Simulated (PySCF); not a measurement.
Gas-phase reaction: 2 (CH3)2Si + C4H8 (isobutene) + CHF2 → 2 (CH3)3SiF + 3 CH

Energies from PySCF (xtb for GFN2), thermal terms from the rigid-rotor harmonic-oscillator model, ideal gas at 1 bar. † marks an energy on the PBE0/def2-TZVP geometry and frequencies; other levels use their own. 6-31G* has spherical d functions here. Open shells (unrestricted): CHF2 (multiplicity 2), CH (multiplicity 2); the rest are closed-shell singlets. GFN2 has no spin-polarisation term. Spin-orbit splitting is ignored; it lowers the true energy and changes the entropy of CH. B3LYP is the form with VWN-RPA correlation. (CH3)2Si, CHF2: computed as isolated molecules; such fragments, hydroxides, amides, oligomers or adducts are transient or little studied in the gas. Warning, spin contamination: CH (B3LYP/def2-TZVP†, BLYP/def2-TZVP†, M06-2X/def2-TZVP†, PBE/def2-SVP, PBE0/def2-SVP†, PBE0/def2-TZVP, LDA/def2-TZVP†).

| level | ΔH°(298 K), kJ |
|---|---|
| B3LYP/6-31G* | ___ |
| B3LYP/def2-TZVP† | 650 |
| BLYP/def2-TZVP† | ___ |
| GFN2-xTB | 1122 |
| M06-2X/def2-TZVP† | ___ |
| PBE/def2-SVP | ___ |
| PBE0/def2-SVP† | 783 |
| PBE0/def2-TZVP | 703 |
| LDA/def2-TZVP† | 942 |

Problem. Some entries are withheld; supply them.

Solution. 
- B3LYP/6-31G*, ΔH°(298 K), kJ: 697
- BLYP/def2-TZVP†, ΔH°(298 K), kJ: 680
- M06-2X/def2-TZVP†, ΔH°(298 K), kJ: 658
- PBE/def2-SVP, ΔH°(298 K), kJ: 847
